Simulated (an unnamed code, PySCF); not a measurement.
Molecule: sum formula NaBH₃ (charge -1, singlet). It need not be the lowest isomer of its formula. 
Geometry from a B3LYP-D3(BJ)/def2-TZVP (unnamed code) optimisation:
```
B
H 1 1.1993
H 1 1.1993 2 119.51
H 1 1.1993 2 119.51 3 -166.10
Na 1 2.9807 2 94.04 3 96.95
```
Charge -1, spin multiplicity 1.

Total electronic energies in hartree. Valence correlation only, unless marked. Spin-orbit coupling is left out. No relativistic terms. Basis-set limits of correlation are two-point, X^-3; Hartree-Fock from the larger set. The program attaches cautions to a run behind CCSD/STO-3G: other roots.

The Hartree-Fock reference is unstable (checked in the largest basis), which strains HF and MP2. The T1 diagnostic of CCSD in the largest basis is 0.091, which is high, so the coupled-cluster rows are less sure than usual.

| level | program | energy (Eh) |
|---|---|---|
| HF/def2-SVP | unnamed code | -188.14930 |
| HF-D4/def2-TZVPD | PySCF + dftd4 | -188.26066 |
| PBE-D3(BJ)/def2-TZVPD | unnamed code + dftd3 | -188.76961 |
| revPBE-D4/def2-TZVPD | unnamed code + dftd4 | -188.90320 |
| BP86-D4/def2-TZVPD | PySCF + dftd4 | -188.95119 |
| M06-L-D4/def2-TZVPD | PySCF + dftd4 | -188.91204 |
| r2SCAN-D3(BJ)/def2-TZVPD | unnamed code + dftd3 | -188.87602 |
| BHLYP-D4/def2-TZVPD | unnamed code + dftd4 | -188.90835 |
| TPSSh-D3(BJ)/def2-TZVPD | PySCF + dftd3 | -188.95459 |
| PW6B95-D4/def2-TZVPD | PySCF + dftd4 | -189.14523 |
| MN15/def2-TZVPD | PySCF | -188.81511 |
| HSE06-D4/def2-TZVPD | unnamed code + dftd4 | -188.78296 |
| HSE06/def2-TZVPD | unnamed code | -188.77902 |
| CAM-B3LYP/def2-TZVPD | unnamed code | -188.89752 |
| LC-wPBE-D4/def2-TZVPD | unnamed code + dftd4 | -188.83454 |
| RI-MP2/def2-TZVPP | unnamed code | -188.38942 |
| RI-MP2/def2-TZVPPD | unnamed code | -188.39184 |
| SCS-MP2/def2-TZVPPD | unnamed code | -188.40491 |
| CCSD/STO-3G | unnamed code | -185.61473 |
| CCSD/def2-TZVPP | unnamed code | -188.42227 |
| CCSD/def2-QZVPPD | unnamed code | -188.43807 |
| CCSD(T)/def2-TZVPPD | unnamed code | -188.43356 |
| CCSD(T)/CBS(def2-TZVPPD,def2-QZVPPD) | unnamed code | -188.4522 |

Totals of different functionals don't rank their quality; only differences between species are comparable.
